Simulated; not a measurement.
# 1T-SbTeBr monolayer in a perpendicular field, part 2 of 2

Aim: how the 1T-SbTeBr monolayer screens a field along its normal, and what the field does to its bands. A positive field points along +c.

Plane-wave DFT, PBE-D3(BJ), built-in PAW (set soft_1); PAW set soft_1.

So far. Step 2 (Relaxing the slab): The lattice constant a goes from 4.197 to 4.166 Å.

## 3. Atoms held, field 0

A sawtooth potential applies the field, turning back in the middle of the vacuum. With the dipole correction the typed value is the field outside the slab. The induced dipole is small, so the SCF threshold is tight.

The cell differs from the one that the last finished run ended in (c 37.012 → 21.551 Å).

The input, input.yaml:

```yaml
crystal:
  lattice:
    - [4.166184195, 0.0, 0.0]
    - [-2.0830920975, 3.6080213497, 0.0]
    - [0.0, 0.0, 21.5513222834]
  atoms:
    - { symbol: Br, position: [0.6666666667, 0.3333333333, 0.4176077867] }
    - { symbol: Sb, position: [0.0, 0.0, 0.5014974442] }
    - { symbol: Te, position: [0.3333333333, 0.6666666667, 0.5823922133] }
kpoints:
  mp_grid: { grid: [12, 12, 1] }
  band_path:
    path: [[0, 0, 0], [0.5, 0, 0], [0.33333333, 0.33333333, 0], [0, 0, 0]]
    npoints: 16
hamiltonian:
  xc: pbe
  dispersion: d3bj
  pseudopotentials: { kind: paw, paw: { folder: soft_1 } }
scf:
  occupations: { method: fermi_dirac, width: 0.02585 }
  convergence: { dr2_threshold: 1.0e-10 }
efield:
  axis: 3
  dipole_correction: true
  ramp_position: 0.97
  ramp_width: 0.06
  amplitude: 0
output:
  dos: { projected: true, e_range: [-6, 5] }
  write_potential: true
  write_density: true
  volumetric_format: npy
  elf: true
```

On the command line:

```console
$ dft run input.yaml --threads 2 --pin off --max-ram 3072MiB --backend cpu --events-out ev --progress --plain --runs-dir out
```

Numbers of over 12 decimals in the logs are rounded to 6 here.

Output:

```text
[...]
Crystal: 3 atoms, lattice volume = 323.953 Å³
Basis set: ecut = 420 eV, 6235 PW (Γ)
Bands: 23, of which v1, the nominal top of the filled ones, is band 19 counted from 1 (18 counted from 0)
Symmetry: 6 space group operations
[...]
k-points: 19 of 144 (time reversal used)
[...]
SCF iter   1: F=—  HF=-16249.928480 eV  |F-HF|=—  |Δ(HF+E_count)|=         —  Δρ=1.14e-2  dr2=1.09e0  ethr=2.94e-3  p=-0.000 e·Å  D=-9.15e-9 V/Å  ΔV_dip=0.00 eV  dr2_dipole=7.09e-2  V_vac-E_F(+/−)=4.94/4.94 eV  ⟨swp⟩=1.0  Hψ=3366  notcnv=0
efield: sawtooth ramp at fractional position 0.9700 (set: `efield.ramp_position`, or a place that a band, a saddle search or an elastic batch's reference lends), width 0.0600; the density the first Hamiltonian is built on has a dipole p = -0.000 e·Å; the dipole correction subtracts the counter field D = -9.15e-9 V/Å, which shifts the + side's vacuum level by +0.00 eV against the − side's; the planar-averaged density in the ramp window peaks in size at 2.4e-7 e/Å³
[...]
SCF iter   2: F=—  HF=-16249.766366 eV  |F-HF|=—  |Δ(HF+E_count)|=   1.62e-1  Δρ=6.71e-3  dr2=8.22e-1  ethr=2.87e-3  p=0.132 e·Å  D=7.38e-2 V/Å  ΔV_dip=-1.59 eV  dr2_dipole=1.94e-1  V_vac-E_F(+/−)=4.45/6.04 eV  ⟨swp⟩=3.5  Hψ=838  notcnv=0
[...]
SCF iter  12: F=-16249.688302 eV  HF=-16249.688302 eV  |F-HF|=2.18e-11  |Δ(HF+E_count)|=  6.55e-11  Δρ=1.04e-7  dr2=5.98e-11  ethr=1.00e-12  p=0.078 e·Å  D=4.37e-2 V/Å  ΔV_dip=-0.94 eV  dr2_dipole=3.90e-16  V_vac-E_F(+/−)=4.52/5.47 eV  ⟨swp⟩=3.8  Hψ=1392  notcnv=0
SCF 1 converged in 12 iterations: F = -16249.688302 eV  dr2 = 5.98e-11
[...]
NSCF: frozen V_eff on 49 k-points
efield: sawtooth ramp at fractional position 0.9700 (kept from the solve that this one continues, or follows in the run), width 0.0600; the density the first Hamiltonian is built on has a dipole p = 0.078 e·Å; the dipole correction subtracts the counter field D = 4.37e-2 V/Å, which shifts the + side's vacuum level by -0.94 eV against the − side's; the planar-averaged density in the ramp window peaks in size at 2.5e-7 e/Å³
[...]
SCF converged after 12 iterations
Free energy (F): -16249.688302 eV
[...]
Internal energy: -16249.688302 eV  (E = F + TS)
E sigma→0 (E₀):  -16249.688302 eV
Fermi energy:    -1.326901 eV
Dipole field:    D = 0.043666 V/Å  (p = 0.078174 e·Å, saw-weighted, corrected)
Work function:   Φ+ = 4.5245 eV   Φ− = 5.4656 eV
Levels:          The Fermi level and band energies are counted from a zero that moves with the ramp; work functions are not
[...]
--- Band table (eV; the first three rows and the last of 19) ---
  k-point 0: bands = [... 15 lower, -3.8603, -2.6529, -2.6529, -2.5340, -0.6295, 0.1479, 0.1479, 2.7169]
  k-point 1: bands = [... 15 lower, -3.9451, -3.1553, -2.7075, -2.2405, -0.2830, 0.1560, 0.2650, 2.8058]
  k-point 2: bands = [... 15 lower, -4.1594, -3.6162, -2.8383, -2.1087, -0.2286, 0.5322, 0.7652, 3.0202]
  k-point 18: bands = [... 15 lower, -5.6458, -3.8497, -3.5111, -2.5492, 0.4702, 1.3743, 1.5627, 4.9363]
```

Elapsed: 8.4 s, on 2 threads of Intel Xeon 6975P-C (Granite Rapids), shared host; peak memory 0.66 GiB.

The column dr2 measures how far the density is from self-consistency, as an energy; F and HF (Harris–Foulkes) agree once it is small.

Numbers from this step:

```yaml
gap_on_the_k_mesh: 1.460 eV
dipole_along_the_normal: 0.07817 e·Å
gap_along_the_path: 1.436 eV
smallest_direct_gap_along_the_path: 1.875 eV
step_between_the_vacuum_levels: -0.9411 eV
ionisation_energy_upper_face: 5.263 eV
electron_affinity_upper_face: 3.827 eV
ionisation_energy_lower_face: 6.205 eV
gap_the_smaller_of_path_and_mesh: 1.436 eV
```

Running mean over a fixed 2.7 Å (it still follows the layers) of the planar mean; the ramp of the sawtooth is left out. Electron's electrostatic potential energy less the Fermi level against z:

| z (Å) | electron's electrostatic potential energy less the Fermi level (eV) |
| --- | --- |
| 3.0 | 5.47 |
| 3.5 | 5.47 |
| 4.0 | 5.47 |
| 4.5 | 5.47 |
| 5.0 | 5.46 |
| 5.5 | 5.46 |
| 6.0 | 5.44 |
| 6.5 | 5.35 |
| 7.0 | 4.88 |
| 7.5 | 3.39 |
| 8.0 | 1.44 |
| 8.5 | 0.0111 |
| 9.0 | -1.55 |
| 9.5 | -3.59 |
| 10.0 | -4.86 |
| 10.5 | -4.85 |
| 11.0 | -5.05 |
| 11.5 | -5.42 |
| 12.0 | -4.93 |
| 12.5 | -3.26 |
| 13.0 | -1.53 |
| 13.5 | 0.174 |
| 14.0 | 1.79 |
| 14.5 | 3.32 |
| 15.0 | 4.22 |
| 15.5 | 4.45 |
| 16.0 | 4.51 |
| 16.5 | 4.52 |
| 17.0 | 4.52 |
| 17.5 | 4.52 |
| 18.0 | 4.52 |
| 18.5 | 4.52 |

The density of states has structure finer than the step of the table below, so its rows give means over 0.25 eV, whole bins alone (the curve runs from -6 to 2.68 eV). Peaks (eV: height): -4.430: 6.78, -2.530: 9.72, -2.330: 29.0, -2.170: 8.17, 1.800: 7.21, 2.240: 8.31, 2.550: 8.83.

The density of states by energy, zero at the Fermi level of the run, which the smearing sets inside the gap; means over each step:

| energy (eV) | density of states (states/eV a cell) |
| --- | --- |
| -5.25 | 0 |
| -5.00 | 1.71 |
| -4.75 | 2.69 |
| -4.50 | 2.12 |
| -4.25 | 2.10 |
| -4.00 | 2.65 |
| -3.75 | 4.10 |
| -3.50 | 3.36 |
| -3.25 | 2.20 |
| -3.00 | 2.00 |
| -2.75 | 1.28 |
| -2.50 | 3.71 |
| -2.25 | 6.42 |
| -2.00 | 4.38 |
| -1.75 | 2.02 |
| -1.50 | 2.22 |
| -1.25 | 2.88 |
| -1.00 | 2.14 |
| -0.75 | 1.39 |
| -0.50 | 0 |
| -0.25 | 0 |
| 0.00 | 0 |
| 0.25 | 0 |
| 0.50 | 0 |
| 0.75 | 0.0442 |
| 1.00 | 0.330 |
| 1.25 | 1.69 |
| 1.50 | 3.09 |
| 1.75 | 4.23 |
| 2.00 | 1.95 |
| 2.25 | 4.58 |
| 2.50 | 5.14 |

Projected DOS per atom over height of the atomic layer and energy from the Fermi level. Layers: Br Sb Te from below.

Ten even steps from '0' (0.00 states/eV) to '9' (2.57 states/eV), each cell a mean:
```
296
164
184
042
000
000
000
000
001
324
214
315
909
402
411
632
642
332
222
121
000
000
```
Columns: height of the atomic layer (Å) from 9 to 12.6; rows upwards: energy from the Fermi level (eV) from -5.96 to 2.68.

The electronic bands at the labelled points (eV, zero at the Fermi level of the run, which the smearing sets inside the gap):

| point | band 16 | band 17 | band 18 | band 19 | band 20 | band 21 | band 22 | band 23 |
| --- | --- | --- | --- | --- | --- | --- | --- | --- |
| Γ | -2.53 | -1.33 | -1.33 | -1.21 | 0.70 | 1.47 | 1.47 | 4.04 |
| halfway | -3.09 | -2.36 | -1.66 | -1.02 | 1.21 | 2.12 | 2.53 | 4.52 |
| M | -3.53 | -2.33 | -1.92 | -1.75 | 1.47 | 2.39 | 2.41 | 4.08 |
| halfway | -3.83 | -2.41 | -2.20 | -1.32 | 1.94 | 2.30 | 2.62 | 4.65 |
| K | -4.32 | -2.52 | -2.18 | -1.22 | 1.80 | 2.70 | 2.89 | 6.26 |
| halfway | -3.09 | -2.33 | -2.05 | -0.84 | 1.67 | 1.95 | 2.63 | 4.72 |
| Γ | -2.53 | -1.33 | -1.33 | -1.21 | 0.70 | 1.47 | 1.47 | 4.04 |

The electronic bands as a text plot (rows in eV, shown from -5.1 to 4.0 only):

```
    3.9 |+                                                      +
    3.5 |
    3.1 |
    2.7 |          +++++         ++++++++++++++++++++++
    2.3 |       +++ +++++++++++++++++          ++++    +++
    1.9 |      +++++             ++++++++++++++++  ++++   +++
    1.6 |++++++       +++++++++++                ++++++++++++++++
    1.2 |   ++++++++++                                    +++++
    0.8 |+++                                                   ++
    0.4 |
    0.0 |
   -0.3 |
   -0.7 |   *******                                **********
   -1.1 |***       **               ***************          ****
   -1.5 |*********** *****     *****                      *******
   -1.9 |  **       ************                      ****  ***
   -2.2 |    ***********************************************
   -2.6 |*******                    ****************      *******
   -3.0 |************                               *************
   -3.4 |    *** **************                 ****     ***
   -3.8 |       ***   ***************        ***      ***
   -4.1 |          *              ***********    *****
   -4.5 |           **               **************
   -4.9 |             ***********************
         Γ                   M           K                      Γ
```

Valence density in the ca plane at fractional y = 0.000, with atoms of Sb within 0.2 Å of it. It is the smooth field of the valence electrons, not physical close to the nuclei.

Ten steps, logarithmic in the rise over the least value, from '0' (0 e/Å³) to '9' (13 e/Å³), each cell a mean:
```
00000000000000001369974210000000000000000000
00000000000000001246653210000000000000000000
00000000000000011123322111100000000000000000
00000000000001111111111221110000000000000000
00000000000001222111111222210000000000000000
00000000000011222110011222210000000000000000
00000000000001121111111222110000000000000000
00000000000000111112222111100000000000000000
00000000000000011234432111000000000000000000
00000000000000001357863210000000000000000000
00000000000000001379984210000000000000000000
```
Columns run along c (16.0 Å, from fractional 0.17 to 0.91 of the cell), rows up along a (4.2 Å). Atoms in or near the plane, at fractional coordinates: Sb at (0.50, 0.00).

ELF in the ca plane at fractional y = 0.000, with atoms of Sb within 0.2 Å of it. It is the smooth field of the valence electrons, not physical close to the nuclei.

Values, 6 rows by 16 columns, each cell a mean:
```
0.00 0.00 0.00 0.00 0.00 0.00 0.03 0.19 0.35 0.23 0.27 0.09 0.02 0.00 0.00 0.00
0.00 0.00 0.00 0.00 0.00 0.05 0.30 0.33 0.33 0.40 0.49 0.45 0.17 0.02 0.00 0.00
0.00 0.00 0.00 0.00 0.01 0.16 0.62 0.70 0.21 0.27 0.60 0.68 0.41 0.05 0.00 0.00
0.00 0.00 0.00 0.00 0.01 0.14 0.57 0.64 0.22 0.31 0.59 0.65 0.37 0.04 0.00 0.00
0.00 0.00 0.00 0.00 0.00 0.03 0.18 0.23 0.38 0.39 0.41 0.32 0.10 0.01 0.00 0.00
0.00 0.00 0.00 0.00 0.00 0.00 0.01 0.22 0.31 0.19 0.24 0.06 0.01 0.00 0.00 0.00
```
Columns run along c (16.0 Å, from fractional 0.09 to 0.83 of the cell), rows up along a (4.2 Å). Atoms in or near the plane, at fractional coordinates: Sb at (0.50, 0.00).

Electrostatic potential energy in the ca plane at fractional y = 0.000, with atoms of Sb within 0.2 Å of it. With pseudopotentials it is smooth inside the atoms' cores, unlike the true potential.

Ten even steps from '0' (-34 eV) to '9' (4 eV), each cell a mean:
```
99999999999999999999983000027899999999999999
99999999999999999999986200158999999999999999
99999999999999999999998654678899999999999999
99999999999999999999999888888888999999999999
99999999999999999998899999988778999999999999
99999999999999999998899999988778999999999999
99999999999999999999999988888888999999999999
99999999999999999999998777788889999999999999
99999999999999999999987421368999999999999999
99999999999999999999985000037899999999999999
99999999999999999999973000017899999999999999
```
Columns run along c (16.0 Å, from fractional 0.09 to 0.83 of the cell; values clipped at the 3rd and 97th percentile), rows up along a (4.2 Å). Atoms in or near the plane, at fractional coordinates: Sb at (0.50, 0.00).

The gap is 1.44 eV, with the valence edge 5.26 eV and the conduction edge 3.83 eV under the upper vacuum level. Spin-orbit coupling, left out in this run, matters for the bands of elements this heavy.

## 4. Single point, field 0.1 V/Å

Changes to input.yaml since step 3:

```diff
@@ -24,7 +24,6 @@
   dipole_correction: true
-  ramp_position: 0.97
-  ramp_width: 0.06
-  amplitude: 0
+  ramp_position: 0.9304
+  ramp_width: 0.1392
+  amplitude: 0.1
 output:
-  dos: { projected: true, e_range: [-6, 5] }
   write_potential: true
@@ -32,2 +31 @@
   volumetric_format: npy
-  elf: true
```

Output:

```text
[...]
Crystal: 3 atoms, lattice volume = 323.953 Å³
Basis set: ecut = 420 eV, 6235 PW (Γ)
Bands: 23, of which v1, the nominal top of the filled ones, is band 19 counted from 1 (18 counted from 0)
Symmetry: 6 space group operations
[...]
k-points: 19 of 144 (time reversal used)
[...]
--- Band table (eV; the first three rows and the last of 19) ---
  k-point 0: bands = [... 15 lower, -3.8542, -2.6345, -2.6345, -2.5119, -0.6129, 0.1653, 0.1653, 2.9395]
  k-point 1: bands = [... 15 lower, -3.9383, -3.1349, -2.6899, -2.2231, -0.2653, 0.1739, 0.2824, 3.0308]
  k-point 2: bands = [... 15 lower, -4.1512, -3.5980, -2.8222, -2.0924, -0.2112, 0.5499, 0.7858, 3.2239]
  k-point 18: bands = [... 15 lower, -5.6340, -3.8421, -3.4933, -2.5357, 0.4893, 1.3959, 1.5841, 4.9810]
[key lines of the parts left out:]
SCF converged after 12 iterations
Free energy (F): -16249.698463 eV
Fermi energy:    -1.310456 eV
Dipole field:    D = 0.069842 V/Å  (p = 0.125037 e·Å, saw-weighted, corrected)
```

The job ended after 8.2 s (2 threads; peak memory 0.58 GiB).

The dipole is 0.125 e·Å, 0.0469 e·Å from its value without field, and the gap 1.437 eV.

## 5. Single point, field -0.1 V/Å

Changes to input.yaml since step 4:

```diff
@@ -26,3 +26,3 @@
   ramp_width: 0.1392
-  amplitude: 0.1
+  amplitude: -0.1
 output:
```

Output:

```text
[...]
Crystal: 3 atoms, lattice volume = 323.953 Å³
Basis set: ecut = 420 eV, 6235 PW (Γ)
Bands: 23, of which v1, the nominal top of the filled ones, is band 19 counted from 1 (18 counted from 0)
Symmetry: 6 space group operations
[...]
k-points: 19 of 144 (time reversal used)
[...]
--- Band table (eV; the first three rows and the last of 19) ---
  k-point 0: bands = [... 15 lower, -3.8674, -2.6722, -2.6722, -2.5572, -0.6473, 0.1296, 0.1296, 2.4671]
  k-point 1: bands = [... 15 lower, -3.9529, -3.1766, -2.7262, -2.2589, -0.3018, 0.1371, 0.2465, 2.5553]
  k-point 2: bands = [... 15 lower, -4.1687, -3.6352, -2.8554, -2.1260, -0.2472, 0.5135, 0.7434, 2.7840]
  k-point 18: bands = [... 15 lower, -5.6586, -3.8583, -3.5298, -2.5637, 0.4502, 1.3516, 1.5401, 4.8843]
[key lines of the parts left out:]
SCF converged after 12 iterations
Free energy (F): -16249.682831 eV
Fermi energy:    -1.344341 eV
Dipole field:    D = 0.017455 V/Å  (p = 0.031249 e·Å, saw-weighted, corrected)
```

Wall time 8.3 s (2 threads); peak memory 0.58 GiB; 16 s of CPU time.

The dipole is 0.0312 e·Å, -0.0469 e·Å from its value without field, and the gap 1.436 eV.

## 6. Response, atoms held

This step: plane-wave DFT, PBE-D3(BJ), built-in PAW (set soft_1); response to a field along the normal, atoms held; PAW set soft_1.

The dipoles give the slope, and the difference of two potentials shows where the field is screened.

Numbers from this step:

| Property | Result |
| --- | --- |
| equivalent conductor thickness p/(ε₀AE) | 5.645 Å |
| distance between the outer atoms | 3.551 Å |

Dipole of the cell against applied field:

| applied field (V/Å) | dipole of the cell (e·Å) |
| --- | --- |
| -0.1000 | 0.0312 |
| 0.0000 | 0.0782 |
| 0.1000 | 0.125 |

Local field over the applied field, running mean. From the potentials at -0.1 and 0.1 V/Å; running mean over 2.5 Å. The local field over applied field by z:

z (Å), local field over applied field and a bar:
```
      4.5      0.999 ##############################
      5.0      0.998 ##############################
      5.5      0.993 ##############################
      6.0      0.978 #############################
      6.5      0.938 ############################
      7.0      0.850 #########################
      7.5      0.709 #####################
      8.0      0.543 ################
      8.5      0.373 ###########
      9.0      0.224 ######
      9.5      0.125 ###
     10.0      0.072 ##
     10.5      0.040 #
     11.0      0.024 
     11.5      0.020 
     12.0      0.036 
     12.5      0.097 ##
     13.0      0.224 ######
     13.5      0.390 ###########
     14.0      0.569 #################
     14.5      0.735 ######################
     15.0      0.866 ##########################
     15.5      0.943 ############################
     16.0      0.978 #############################
     16.5      0.992 ##############################
     17.0      0.997 ##############################
     17.5      0.999 ##############################
```

Electrons, planar mean, per unit field. Induced electron density against z:

z (Å), induced electron density (e/Å³ per V/Å) and a bar from the least value:
```
     4.02    0.00000 ##############
     4.45    0.00000 ##############
     4.74    0.00000 ##############
     5.17    0.00001 ##############
     5.46    0.00003 ##############
     5.89    0.00007 ###############
     6.18    0.00014 ###############
     6.61    0.00037 ################
     6.90    0.00067 #################
     7.33    0.00152 #####################
     7.61    0.00238 #########################
     8.05    0.00341 ##############################
     8.33    0.00295 ############################
     8.76    0.00141 #####################
     9.20    0.00085 ##################
     9.48    0.00059 #################
     9.91   -0.00005 ##############
    10.20   -0.00019 #############
    10.63    0.00022 ###############
    10.92    0.00067 #################
    11.35    0.00047 ################
    11.64   -0.00005 ##############
    12.07   -0.00031 #############
    12.36   -0.00053 ############
    12.79   -0.00121 #########
    13.22   -0.00195 #####
    13.51   -0.00306 
    13.94   -0.00312 
    14.22   -0.00239 ###
    14.65   -0.00129 ########
    14.94   -0.00079 ###########
    15.37   -0.00036 #############
    15.66   -0.00021 #############
    16.09   -0.00009 ##############
    16.38   -0.00005 ##############
    16.81   -0.00002 ##############
    17.10   -0.00001 ##############
    17.53    0.00000 ##############
```

The smaller of the gaps on the path and on the k-mesh, counted as 0 under 0.03 eV. The gap stays at 1.44 eV for applied field from -0.1 to 0.1 V/Å.

By hand: between -0.1 and 0.1 V/Å the dipole changes by 0.09379 e·Å, a slope of 0.4689 e·Å²/V. A perfect conductor of thickness t has p = ε₀AEt, so t = 180.95 × 0.4689 / 15.032 = 5.65 Å (e/ε₀ = 180.95 V·Å, A in Å²).

The induced dipole is that of a conductor 5.65 Å thick.

## 7. Summary of results

```json
{
 "gap without field": "1.44 eV",
 "ionisation energy, upper face": "5.26 eV",
 "electron affinity, upper face": "3.83 eV",
 "step between the vacuum levels": "-0.941 eV",
 "equivalent conductor thickness, atoms held": "5.65 Å"
}
```

The induced dipole equals that of a perfect conductor 5.65 Å thick, while the outer atoms lie 3.55 Å apart; an out-of-plane ε follows only once a thickness t is chosen, by 1 − 1/ε = 5.65 Å / t. The two faces differ: the vacuum level above lies 0.94 eV lower than the one below. The gap stays within 0.01 eV of 1.44 eV over the fields run, up to 0.1 V/Å in size. Semilocal functionals give gaps that are too small, and excitons are not included. Spin-orbit coupling is left out, which matters for the bands of elements this heavy.

[Logs are printed without paths, hosts, clocks, repeated set-up lines and the standing remarks that a program may print on its own settings, such as how far it seeks lower states.]

[Hosts, paths, dates, database ids (printed as entryN), source tags and the programs' standing remarks are cut or masked in the printed files.]

[Maps of the electrostatic potential energy from the program leave out the sawtooth potential of an applied field or a dipole correction, so their vacuum need not be flat; planar profiles and work functions include it.]

[The density of states shown here was stored with 400 of the rows of the run's finer table, so its peaks can read low, often by over a quarter, or be missed, and its means over a window can be off by a tenth or more.]
